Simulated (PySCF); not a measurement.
Gas-phase reaction: 4 Si + 5 H2 = i-Si4H10

Method: PySCF energies plus ideal-gas RRHO corrections (1 bar). † marks an energy on the PBE0/def2-TZVP geometry and frequencies; other levels use their own. 6-31G* has spherical d functions here. Open shells (unrestricted): Si (multiplicity 3); the rest are closed-shell singlets. Spin-orbit splitting is ignored; it lowers the true energy and changes the entropy of Si. B3LYP is the form with VWN-RPA correlation.

PBE/def2-TZVP† gives ΔH°(298 K) = -1685 kJ.

Task: What do B3LYP/6-31G*, B3LYP/def2-TZVP†, PBE0/def2-TZVP give?

Result: B3LYP/6-31G*: -1580 kJ; B3LYP/def2-TZVP†: -1611 kJ; PBE0/def2-TZVP: -1708 kJ. For scale, ΔH°(298 K) is -1685 kJ at this level, -1697 kJ at ωB97M-V/def2-TZVP†, and runs from -1972 to -1272 kJ over the 17 levels computed.
